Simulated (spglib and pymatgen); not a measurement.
Y₂Co₇ structure problem

The cell below is in an arbitrary setting: basis, origin, orientation and order of atoms are not standard.

```xyz
18
Lattice="-8.9665 -22.5265 -0.2833 -3.8656 -11.5391 2.2464 -4.6269 1.3102 -1.2317" Properties=species:S:1:pos:R:3 pbc="T T T"
Co    -6.3346    -6.3162    -0.3745
Co    -4.4905    -4.7736    -0.6733
Co    -9.3829   -20.1152     1.3995
Co    -2.1706    -5.4306    -0.0557
Co   -14.2468   -24.9538    -0.4812
Co   -10.4098   -23.9177     1.2258
Co   -12.7296   -23.2607     0.6082
Co    -8.5657   -22.3751     0.9270
Co    -8.2447   -11.9984     0.7565
Co    -7.5334   -18.5672     1.1000
Co    -7.3668   -10.1241    -0.5474
Co   -16.1796   -30.7233     0.6420
Co    -6.6556   -16.6931    -0.2040
Co   -11.6964   -19.4601     0.7836
Y     -8.6045   -14.6895    -0.7548
Y     -5.3837   -10.6374     1.4600
Y     -6.2957   -14.0018     1.3073
Y    -13.3822   -29.5930     1.3389
```

Q: Find the space group, the conventional cell and the occupied Wyckoff positions.

A: Trigonal, point group -3m, Pearson symbol hR18; the primitive cell holds 18 atoms. Sites, in one of the equivalent choices of origin:

Space group R-3m, hexagonal axes (No. 166); a = b = 4.9641 Å, c = 36.1156 Å, α = β = 90.00°, γ = 120.00°

```csv
atom,site,symmetry,x,y,z
Y,6c,3m,0.0000,0.0000,0.0513
Y,6c,3m,0.0000,0.0000,0.1479
Co,3b,-3m,0.0000,0.0000,0.5000
Co,6c,3m,0.0000,0.0000,0.2790
Co,6c,3m,0.0000,0.0000,0.3883
Co,9e,.2/m,0.0000,0.5000,0.0000
Co,18h,.m,0.0009,0.5005,0.1092
```

The structure is the DFT-relaxed one (GGA, GGA+U or r2SCAN) of Materials Project entry mp-1188333. (spglib and pymatgen; tolerance 0.01 Å.)
